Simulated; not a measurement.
# SnGe2 (model cell, started as cuprite): phonons and vibrational spectra, part 2 of 2

Aim: the vibrations of SnGe2 (model cell, started as cuprite), their spectra, and whether the structure is stable.

DFT PBEsol, scalar-relativistic, plane waves, PAW.

So far. Step 3 (Relaxation): Little changed from the start: no atom moved by 0.005 Å and no cell edge by 0.1 %. The relaxed cell has a = 5.948 Å (conventional setting).

The structure was built from a prototype and need not be the compound's stable phase.

**4. Relaxing to small forces for the phonons**

Phonons need a cell at rest on their own settings, so the relaxation is repeated with tight tolerances on forces and stress on the k mesh and occupations of the first response run.

File input.yaml:

```yaml
crystal:
  lattice:
    - [5.9483263986, 0.0, 0.0]
    - [0.0, 5.9483263986, 0.0]
    - [0.0, 0.0, 5.9483263986]
  atoms:
    - { symbol: Sn, position: [0.0, 0.0, 0.0] }
    - { symbol: Sn, position: [0.5, 0.5, 0.5] }
    - { symbol: Ge, position: [0.25, 0.25, 0.25] }
    - { symbol: Ge, position: [0.75, 0.75, 0.25] }
    - { symbol: Ge, position: [0.75, 0.25, 0.75] }
    - { symbol: Ge, position: [0.25, 0.75, 0.75] }
kpoints:
  mp_grid: { grid: [6, 6, 6] }
hamiltonian:
  xc: pbesol
scf:
  occupations: { method: methfessel_paxton, width: 0.2 }
output:
  forces: true
  stress: true
  eigenvalues: true
relax:
  adjacent_minimum: "off"
  f_tol: 0.001
  max_steps: 60
  cell: { stress_tol: 0.01 }
```

The run is started by

```console
$ dft run input.yaml --threads 8 --pin off --max-ram 14336MiB --backend cpu --events-out ev --progress --plain --runs-dir out
```

Numbers of over 12 decimals in the logs are rounded to 6 here.

What it wrote:

```text
[...]
Crystal: 6 atoms, lattice volume = 210.467 Å³
Basis set: ecut = 420 eV, 4067 PW (Γ), exchange–correlation on 80×80×80 points (8 copies of the dense FFT grid, shifted against one another)
Bands: 51, of which v1, the nominal top of the filled ones, is band 42 counted from 1 (41 counted from 0)
Symmetry: 48 space group operations
[...]
k-points: 20 of 216
[...]
cell:  # Å, volume = 210.1948 Å³
    - [5.945759, 0, 0]
    - [0, 5.945759, 0.0]
    - [0, 0.0, 5.945759]
  atoms:
    - { symbol: Sn, position: [0, 0, 0] }
    - { symbol: Sn, position: [0.5, 0.5, 0.5] }
    - { symbol: Ge, position: [0.25, 0.25, 0.25] }
    - { symbol: Ge, position: [0.75, 0.75, 0.25] }
    - { symbol: Ge, position: [0.75, 0.25, 0.75] }
    - { symbol: Ge, position: [0.25, 0.75, 0.75] }
[key lines of the parts left out:]
SCF converged after 7 iterations
Free energy (F): -28906.547016 eV
Fermi energy:    4.936868 eV
P = ⅓ Tr σ = -0.0019 GPa (-0.019 kbar)
```

Run time: 12 s. Hardware: 8 threads of Arm Neoverse N1, shared host; peak memory 0.88 GiB.

Little changed from the start: no atom moved by 0.005 Å and no cell edge by 0.1 %.

Numbers from this step:

```
pressure        : -0.001873 GPa
volume per atom : 35.03 Å³
```

The forces vanish by symmetry and the pressure is -0.002 GPa, within the tolerances set. The cell now holds 35.03 Å³/atom.

**5. Linear response at the zone centre**

The zone centre comes first: it holds the modes that light can see, as far as symmetry allows. No field response is asked, since the mesh shows no gap.

input.yaml, the sections that differ from step 4:

```yaml
crystal:
  lattice:
    - [5.9457589544, 0.0, 0.0]
    - [0.0, 5.9457589544, 0.0]
    - [0.0, 0.0, 5.9457589544]
  atoms:
    - { symbol: Sn, position: [0.0, 0.0, 0.0] }
    - { symbol: Sn, position: [0.5, 0.5, 0.5] }
    - { symbol: Ge, position: [0.25, 0.25, 0.25] }
    - { symbol: Ge, position: [0.75, 0.75, 0.25] }
    - { symbol: Ge, position: [0.75, 0.25, 0.75] }
    - { symbol: Ge, position: [0.25, 0.75, 0.75] }
output:
  eigenvalues: true
phonons:
  method: dfpt
# kpoints, hamiltonian, scf: as in step 4
# relax: removed
```

What it wrote:

```text
[...]
Crystal: 6 atoms, lattice volume = 210.195 Å³
Basis set: ecut = 420 eV, 4067 PW (Γ), exchange–correlation on 80×80×80 points (8 copies of the dense FFT grid, shifted against one another)
Bands: 51, of which v1, the nominal top of the filled ones, is band 42 counted from 1 (41 counted from 0)
Symmetry: 48 space group operations
k-points: 68 of 216 (irreducible under 2 space group operations, time reversal used)
[...]
SCF iter   1: F=—  HF=-28906.553249 eV  |F-HF|=—  |Δ(HF+E_count)|=         —  Δρ=2.13e-3  dr2=1.19e-2  ethr=1.77e-3  ⟨swp⟩=7.2  Hψ=13095  notcnv=0
[...]
SCF iter   9: F=-28906.547016 eV  HF=-28906.547016 eV  |F-HF|=0.00e0  |Δ(HF+E_count)|=  3.64e-11  S|Δr|=    0.00e0  Δρ=2.24e-8  dr2=1.33e-12  ethr=1.00e-12  ⟨swp⟩=11.9  Hψ=17500  notcnv=0
SCF 1 converged in 9 iterations: F = -28906.547016 eV  dr2 = 1.33e-12
[...]
DFPT response loops at Γ: preconditioner auto → Kerker (q_TF=auto, 2.342 Å⁻¹) (partly filled bands, converged f_vac=0.015); β = 1.00, the filter's whole step (`scf.mixing.beta` (0.50) is not read by the response loops under this deck's `scf.mixing.preconditioner`; to damp them name `kerker` or `kerker_dos`, under which they read `scf.mixing.beta`, and type it under 1.00, their step now; both keys bind the ground state too); Broyden in place of MSR1
SCF converged after 9 iterations
[...]
Free energy (F): -28906.547016 eV
[...]
Internal energy: -28906.544917 eV  (E = F + TS)
E sigma→0 (E₀):  -28906.546491 eV
Entropy (-TS):   -0.002099 eV (-0.350 meV/atom)
Fermi energy:    4.936868 eV
[...]
--- Band table (eV; the first three rows and the last of 68) ---
  k-point 0: bands = [... 38 lower, 2.4383, 3.2932, 3.2932, 5.6363, 5.6363, 5.6363, 6.4839, 6.4839, ... 5 higher]
  k-point 1: bands = [... 38 lower, 3.3925, 3.4329, 3.5007, 5.3488, 5.3572, 5.3572, 6.3427, 6.3427, ... 5 higher]
  k-point 2: bands = [... 38 lower, 3.6855, 3.8140, 4.4033, 4.7513, 5.1921, 5.1921, 5.8842, 5.9150, ... 5 higher]
  k-point 67: bands = [... 38 lower, 2.9882, 4.7665, 4.7665, 4.7665, 6.4317, 6.4317, 6.6838, 6.6838, ... 5 higher]
--- Phonons (Γ-DFPT): 2 representative perturbations + reference, on 68 of 216 k-points (Σ response iterations 6) ---
  k mesh reduced under 2 symmetry operations, with k and −k counted as one. Each operation leaves every solved perturbation unchanged. A smaller set is not used because it would not reduce the number of displacements times k-points to solve
  ASR residual: 6.885e-5 → 0.000e0 eV/Å²; symmetrization residual: 9.388e-6 eV/Å²
  ASR residual per site (eV/Å²): 4.77e-6 4.77e-6 6.88e-5 6.88e-5 6.88e-5 6.88e-5
  Γ frequencies (cm⁻¹): -111.75 -111.75 -111.75 -111.55 -111.55 -89.10 -89.10 -89.10 0.00 0.00 0.00 120.99 120.99 120.99 216.96 258.05 258.05 258.05
  non-analytic LO–TO correction: not included (Born effective charges unavailable; polar crystals: no LO–TO splitting at Γ)
```

It took 62 s on 8 threads; peak memory 2.7 GiB.

Numbers from this step:

- sum-rule residual before enforcement: 6.88e-5 eV/Å²
- point group: m-3m
- highest optical mode at the zone centre (no LO-TO term): 258.1 cm⁻¹
- lowest optical zone-centre mode: -111.8 cm⁻¹

Patterns of degenerate modes are one choice out of their space. The modes at Γ (shares of kinetic energy by element, %) (negative means imaginary):

```
mode  frequency (cm⁻¹)  symmetry  Sn %  Ge %
   1            -111.8       T2u     0   100
   2            -111.8       T2u     0   100
   3            -111.8       T2u     0   100
   4            -111.5        Eu     0   100
   5            -111.5        Eu     0   100
   6             -89.1       T1u    30    70
   7             -89.1       T1u    30    70
   8             -89.1       T1u    29    71
   9               0.0  acoustic    45    55
  10               0.0  acoustic    45    55
  11               0.0  acoustic    45    55
  12             121.0       T2g   100     0
  13             121.0       T2g   100     0
  14             121.0       T2g   100     0
  15             217.0       A2u     0   100
  16             258.1       T1u    26    74
  17             258.1       T1u    26    74
  18             258.1       T1u    26    74
```

Displacements in mode 1 (-111.8 cm⁻¹), the largest set to 1:
```
Sn1  0.00  0.00  0.00
Sn2  0.00  0.00  0.00
Ge3  0.48 -0.42 -0.06
Ge4  0.58 -0.52  0.06
Ge5 -0.58  0.42  1.00
Ge6 -0.48  0.52 -1.00
```

Displacements in mode 17 (258.1 cm⁻¹), the largest set to 1:
```
Sn1  0.00 -0.24  0.84
Sn2  0.00 -0.24  0.84
Ge3 -0.55 -0.58 -0.46
Ge4  1.00  0.97 -0.91
Ge5 -1.00  0.97 -0.91
Ge6  0.55 -0.58 -0.46
```

Before it was imposed, the acoustic sum rule was missed by 6.9e-5 eV/Å². Small misses are needed for a sound result but don't prove that mesh and cutoff are converged. The lowest optical mode is imaginary, 111.8i cm⁻¹, so the energy falls along it.

**6. The dispersion**

Stability and thermal properties need the whole zone. Linear response on a 2×2×2 q mesh gives force constants as far as a supercell of that size would.

Changes to input.yaml since step 5:

```diff
@@ -22 +22,8 @@
   method: dfpt
+  qmesh: [2, 2, 2]
+  temperatures: { t_max: 1000, t_step: 50 }
+  qpath:
+    path:
+      - [[0.0, 0.0, 0.0], [0.0, 0.5, 0.0], [0.5, 0.5, 0.0], [0.0, 0.0, 0.0], [0.5, 0.5, 0.5], [0.0, 0.5, 0.0]]
+      - [[0.5, 0.5, 0.5], [0.5, 0.5, 0.0]]
+    npoints: 10
```

What it wrote:

```text
Warning: phonons: the dynamical matrix that this run interpolates holds no multipole term above the dipole-dipole one, and a site of this crystal is no centre of inversion, so its interpolated transverse optical and acoustic branches and sound speeds can stay off near Gamma, and the density of states and the thermodynamics with them. What a run solves at a wave vector of phonons.qpoints, Gamma apart, where the deck admits one, is free of this, and under fd what a larger phonons.supercell samples
[...]
Crystal: 6 atoms, lattice volume = 210.195 Å³
Basis set: ecut = 420 eV, 4067 PW (Γ), exchange–correlation on 80×80×80 points (8 copies of the dense FFT grid, shifted against one another)
Bands: 51, of which v1, the nominal top of the filled ones, is band 42 counted from 1 (41 counted from 0)
Symmetry: 48 space group operations
k-points: 20 of 216
[...]
SCF iter   1: F=—  HF=-28906.553063 eV  |F-HF|=—  |Δ(HF+E_count)|=         —  Δρ=2.15e-3  dr2=1.19e-2  ethr=1.77e-3  ⟨swp⟩=7.0  Hψ=3887  notcnv=0
[...]
SCF iter   9: F=-28906.547016 eV  HF=-28906.547016 eV  |F-HF|=3.64e-12  |Δ(HF+E_count)|=  2.91e-11  S|Δr|=    0.00e0  Δρ=2.39e-8  dr2=1.56e-12  ethr=1.00e-12  ⟨swp⟩=11.8  Hψ=5093  notcnv=0
SCF 1 converged in 9 iterations: F = -28906.547016 eV  dr2 = 1.56e-12
[...]
SCF iter   9: F=-28906.547016 eV  HF=-28906.547016 eV  |F-HF|=1.09e-11  |Δ(HF+E_count)|=  3.64e-12  S|Δr|=    0.00e0  Δρ=5.46e-8  dr2=6.47e-12  ethr=1.00e-12  ⟨swp⟩=3.3  Hψ=2079  notcnv=0
SCF 2 converged in 9 iterations: F = -28906.547016 eV  dr2 = 6.47e-12
[...]
phonons: the bands overlap, so this run is a metal and interpolates without the dipole-dipole term. If the crystal is really an insulator or semiconductor, its LO-TO splitting is missing
NSCF: frozen V_eff on 20 k-points
[...]
DFPT response loops at q = (0, 0, 0) (fractional): preconditioner auto → Kerker (q_TF=auto, 2.342 Å⁻¹) (partly filled bands, converged f_vac=0.015); β = 1.00, the filter's whole step (`scf.mixing.beta` (0.50) is not read by the response loops under this deck's `scf.mixing.preconditioner`; to damp them name `kerker` or `kerker_dos`, under which they read `scf.mixing.beta`, and type it under 1.00, their step now; both keys bind the ground state too); Broyden in place of MSR1
[...]
SCF converged after 9 iterations
[...]
Free energy (F): -28906.547016 eV
[...]
Internal energy: -28906.544917 eV  (E = F + TS)
E sigma→0 (E₀):  -28906.546491 eV
Entropy (-TS):   -0.002099 eV (-0.350 meV/atom)
Fermi energy:    4.936868 eV
[...]
--- Band table (eV; the first three rows and the last of 20) ---
  k-point 0: bands = [... 38 lower, 2.4383, 3.2932, 3.2932, 5.6363, 5.6363, 5.6363, 6.4839, 6.4839, ... 5 higher]
  k-point 1: bands = [... 38 lower, 3.3925, 3.4329, 3.5007, 5.3488, 5.3572, 5.3572, 6.3427, 6.3427, ... 5 higher]
  k-point 2: bands = [... 38 lower, 3.6855, 3.8140, 4.4033, 4.7513, 5.1921, 5.1921, 5.8842, 5.9150, ... 5 higher]
  k-point 19: bands = [... 38 lower, 2.9882, 4.7665, 4.7665, 4.7665, 6.4317, 6.4317, 6.6838, 6.6838, ... 5 higher]
--- Phonons (Γ-DFPT): 2 representative perturbations + reference (Σ response iterations 6) ---
  ASR residual: 6.436e-5 → 0.000e0 eV/Å²; symmetrization residual: 4.475e-6 eV/Å²
  ASR residual per site (eV/Å²): 9.30e-6 9.30e-6 6.44e-5 6.44e-5 6.44e-5 6.44e-5
[...]
--- Phonons (arbitrary-q DFPT): 4 irreducible q on the 2×2×2 mesh ---
  q = [0.0000, 0.0000, 0.0000] (star 1, of the zone-centre solve; hermiticity 1.40e-6, symmetrization 8.39e-12): -111.75 -111.75 -111.75 -111.55 -111.55 -89.10 -89.10 -89.10 -0.00 0.00 0.00 120.99 120.99 120.99 216.96 258.05 258.05 258.05
  q = [0.0000, 0.0000, -0.5000] (star 3, 4 solved perturbations in 284 linear systems a pass and spin channel, the states on 112 of 216 k-point pairs; hermiticity 2.28e-6, symmetrization 1.17e-8): -119.39 -119.39 -104.33 -104.33 -96.27 -96.27 -85.41 -85.41 -36.52 -36.52 75.02 75.02 114.70 114.70 241.22 241.22 259.03 259.03
[...]
sum rule: each row above includes the acoustic sum rule's correction from the zone centre's row sums; it moved no ω² by more than (0.69 cm⁻¹)²
  mesh force constants: q→R imaginary residual 2.82e-17; ASR residual 6.436e-5 → 0.000e0 eV/Å²; symmetrization residual 7.994e-15 eV/Å²
  interpolated dispersion: 62 rows × 18 modes
  density of states and harmonic sums: on the 12×12×12 q-mesh, interpolated from the force constants of a 2×2×2 supercell (no non-analytic term)
  largest difference from the sums on the solved wave vectors: F 6.77e-2 eV, S 8.51e-5 and C_V 1.91e-5 eV/K
  zero-point energy: 0.084953 eV/cell   skipped modes (ω ≤ 0): 848, of them read as no rigid motion or as one in doubt: 845 (1.005e1 modes/cell left out, lowest -124.82 cm⁻¹)   left out of the sums: 5.58e-1 of the cell's modes: C_V's classical limit lies that fraction below 3 k_B per atom; for a crystal, a wire or a layer, F and S can be off by more, and a phonons.interpolated_qmesh denser along its periods is the remedy for the sampling
```

It took 4.9 min on 8 threads; peak memory 3.3 GiB; 36 min of CPU time.

Numbers from this step:

```yaml
sum_rule_residual_before_enforcement: 6.44e-5 eV/Å²
lowest_frequency_on_the_path: -124.8 cm⁻¹
highest_frequency_on_the_path_or_at_a_solved_wavevector: 259.0 cm⁻¹
lowest_mode_on_the_q_mesh_acoustic_modes_at_gamma_apart: -124.8 cm⁻¹
```

Frequencies (cm⁻¹) solved at each irreducible wavevector; negative means imaginary. Frequencies by wavevector, by row:

```
q in reciprocal lattice units  star  mode 1  mode 2  mode 3  mode 4  mode 16  mode 17  mode 18
                        0 0 0     1  -111.8  -111.8  -111.8  -111.5    258.1    258.1    258.1
                     0 0 -0.5     3  -119.4  -119.4  -104.3  -104.3    241.2      259      259
                  0 -0.5 -0.5     3  -114.8  -114.8  -105.2  -105.2    236.5    255.8    255.8
               -0.5 -0.5 -0.5     1  -124.8  -124.8  -124.8   -84.4      259      259      259
```

Interpolated from a 2×2×2 q mesh. The phonon branches at the labelled points (cm⁻¹):

```
    point  branch 1  branch 2  branch 3  branch 4  branch 15  branch 16  branch 17  branch 18
        Γ      -112      -112      -112      -112        217        258        258        258
  halfway      -116      -116      -111      -105        226        254        258        258
        X      -119      -119      -104      -104        241        241        259        259
  halfway      -115      -115      -109      -109        239        239        258        258
        M      -115      -115      -105      -105        236        236        256        256
  halfway      -114      -114      -110      -110        229        250        257        258
        Γ      -112      -112      -112      -112        217        258        258        258
  halfway      -118      -118      -101      -101        227        249        258        258
        R      -125      -125      -125       -84        210        259        259        259
  halfway      -120      -118      -108      -103        226        248        257        258
        X      -119      -119      -104      -104        241        241        259        259
jump to R      -125      -125      -125       -84        210        259        259        259
  halfway      -122      -122      -114       -93        219        252        257        257
        M      -115      -115      -105      -105        236        236        256        256
```

Tetrahedra on a 12×12×12 mesh, mean over bins of 5 cm-1. Interpolated from a 2×2×2 q mesh. Phonon density of states against wavenumber; read off at these points:

```
wavenumber (cm⁻¹)  phonon density of states (1/cm⁻¹/cell)
             -128                                  1.1e-4
             -118                                   0.250
             -108                                   0.180
              -92                                   0.180
              -88                                   0.234
              -72                                 0.00337
              -52                                       0
              -38                                   0.142
              -32                                   0.161
              -18                                  0.0142
                2                                 0.00124
               18                                 0.00373
               38                                  0.0143
               58                                  0.0264
               72                                 0.00473
               92                                  0.0425
              112                                  0.0114
              118                                   0.289
              128                                       0
              148                                       0
              168                                       0
              182                                       0
              202                                       0
              222                                  0.0304
              238                                  0.0243
              248                                  0.0872
              258                                   0.413
```

The partial phonon density of states has structure finer than the step of the table below, so its rows give means over 10 cm⁻¹, whole bins alone (the curve runs from -134 to 277 cm⁻¹). Peaks (cm⁻¹: height): Ge -116.3: 0.213, -85.2: 0.202, -33.5: 0.0582, 230.2: 0.0568, 258.7: 0.196; Sn -33.5: 0.113, 119.0: 0.231, 258.7: 0.0683.

Phonopy on the run's constants, 9x9x9 mesh, Gaussian sigma 2.9 cm-1. Interpolated from a 2×2×2 q mesh. Partial phonon density of states against wavenumber; means over each step; values in 1/cm⁻¹/cell:

```
wavenumber (cm⁻¹)       Ge       Sn
             -120    0.135  0.00573
             -110    0.179  0.00456
             -100    0.137  0.00418
              -90    0.178   0.0126
              -80    0.118  0.00650
              -70   0.0105   1.2e-4
              -60   1.1e-5        0
              -50   9.9e-5   2.0e-4
              -40   0.0232   0.0467
              -30   0.0376   0.0673
              -20   0.0107   0.0133
              -10  0.00269  0.00278
                0   2.4e-4   2.0e-4
               10   6.4e-4   7.7e-4
               20  0.00206  0.00347
               30  0.00367  0.00689
               40  0.00493   0.0118
               50  0.00788   0.0208
               60  0.00541   0.0157
               70  0.00329   0.0103
               80  0.00389   0.0151
               90  0.00645   0.0296
              100  0.00355   0.0214
              110  0.00185   0.0409
              120  0.00335    0.159
              130   1.8e-4   0.0114
              140        0   1.1e-6
              150        0        0
              160        0        0
              170        0        0
              180        0        0
              190        0        0
              200   2.2e-5   3.0e-7
              210  0.00298   1.6e-4
              220   0.0221  0.00232
              230   0.0492  0.00804
              240   0.0364  0.00897
              250   0.0771   0.0245
              260    0.123   0.0425
              270  0.00244   8.5e-4
```

Symmetry leaves 4 wavevectors to solve. The lowest mode among them, the acoustic zeros apart, lies at q = (-0.5, -0.5, -0.5) and is imaginary, 124.8i cm⁻¹, so the energy falls along it.

**7. Results**

```
space group after relaxation (within 0.01 Å)            : Pn-3m
volume per atom                                         : 35.0 Å³
electronic character                                    : no gap on this mesh
highest optical mode at the zone centre (no LO-TO term) : 258 cm⁻¹
lowest optical zone-centre mode                         : -112 cm⁻¹
lowest mode on the q mesh (acoustic modes at Γ apart)   : -125 cm⁻¹
highest frequency on the path or at a solved wavevector : 259 cm⁻¹
imaginary modes on the 2×2×2 q mesh                     : yes
```

**Reading.** Modes are clearly imaginary (beyond 10i cm⁻¹) at 4 of the 4 irreducible wavevectors, most at q = (-0.5, -0.5, -0.5) (124.8i cm⁻¹), so this structure is not a minimum of the energy. The optical modes at Γ span -112 to 258 cm⁻¹ (negative means imaginary). The highest mode in this list at Γ, 258.1 cm⁻¹, is mostly motion of Ge (74 % of the kinetic energy). With no gap, or one that is small against the smearing, the frequencies hang on the k mesh and the smearing, most of all near Kohn anomalies. Spin-orbit coupling is left out, which can matter for the heavy elements here. The starting cell was built on a prototype and not taken from a measurement, so the phase need not exist. These are harmonic frequencies at zero temperature: anharmonic shifts, linewidths and thermal expansion are left out.

[Logs are printed without paths, hosts, clocks, repeated set-up lines and the standing remarks that a program may print on its own settings, such as how far it seeks lower states.]

[Hosts, paths, dates, database ids (printed as entryN), source tags and the programs' standing remarks are cut or masked in the printed files.]
